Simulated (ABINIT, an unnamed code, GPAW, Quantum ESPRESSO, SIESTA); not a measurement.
**Code comparison for Ca₂H₃Br (P1, 6 atoms in the cell)**

Self-consistent single point.

```
CELL_PARAMETERS angstrom
      3.90294     0.00000     0.00000
     -1.95147     3.38004     0.00000
      0.00000     0.00000     6.85353
ATOMIC_POSITIONS crystal
  Ca 0.67656 0.33846 0.18471
  Ca 0.33980 0.67080 0.81487
  H  0.65430 0.32589 0.85108
  H  0.32767 0.66617 0.15000
  H  0.99972 0.99906 0.99772
  Br 0.00194 0.99962 0.50162
```

Shared settings, as the unnamed code writes them: kpoints.mp_grid.grid = 1 1 1; scf.occupations.method = fermi_dirac; scf.occupations.width = 0.01 eV. Potentials and cutoffs stand in the table.

| code | model | pressure (GPa) | largest force (eV/Å) | cutoff |
|---|---|---|---|---|
| Quantum ESPRESSO | PBEsol, GBRV 1.5 ultrasoft (PBESOL) pseudopotentials | 14.57 | 1.475 | 40 Ry |
| SIESTA | GGA PBEsol, numerical atomic orbitals TZP, PseudoDojo PBEsol standard norm-conserving potentials (rewritten from UPF to PSML) | 18.12 | 1.751 | grid 350 Ry |
| GPAW | PBEsol, GPAW PAW datasets PBEsol (made by gpaw-setup) | 14.74 | 1.483 | 800 eV |
| unnamed code | PBEsol, PAW files made with PBE | 14.58 | 1.476 | 420 eV |
| ABINIT | PBEsol, norm-conserving pseudopotentials (PseudoDojo nc-sr-04 PBEsol standard) | 14.54 | 1.476 | 36 Ha |

Size of the force on each atom (eV/Å): Sizes of forces hide their directions.

```tsv
code	Ca1	Ca2	H3	H4	H5	Br6
Quantum ESPRESSO	0.659	0.709	1.475	1.451	0.669	0.197
SIESTA	0.505	0.508	1.751	1.695	0.209	0.072
GPAW	0.638	0.688	1.483	1.458	0.658	0.194
unnamed code	0.661	0.711	1.476	1.452	0.670	0.197
ABINIT	0.658	0.708	1.476	1.452	0.669	0.197
```

The spread over the programs that give each value: pressure within 3.58 GPa; largest force within 0.276 eV/Å.

SIESTA uses small atom-centred bases, whose incompleteness enters pressures, forces and empty levels differently from a plane-wave cutoff. The unnamed code's pressure is given at a fixed set of plane waves, as the other plane-wave codes print theirs; with its correction for the finite basis it is 14.62 GPa. In the pressure, SIESTA (by 3.54) lies more than 1 GPa from the median of the plane-wave programs. In the force vectors, SIESTA (by 1.001) lies more than 0.08 eV/Å from the median of the plane-wave programs.

On the base mesh (6 6 3) the same programs gave: the unnamed code pressure -1.83 GPa, gap on the mesh 1.624 eV; Quantum ESPRESSO pressure -1.80 GPa; ABINIT pressure -1.83 GPa; GPAW pressure -1.47 GPa; SIESTA pressure 3.77 GPa.

The values differ from the base mesh's, so the mesh still matters here: the table compares the programs at equal settings.

The starting cell comes from a database of computed structures (which also holds hypothetical and non-ambient phases and stackings), without a prior relaxation at this level. Its atoms were displaced at random from the sites of space group no. 164.

Left out of this page: CP2K (on another mesh); Elk (not drawn, or without a comparable value).

Keys are those of the unnamed code.
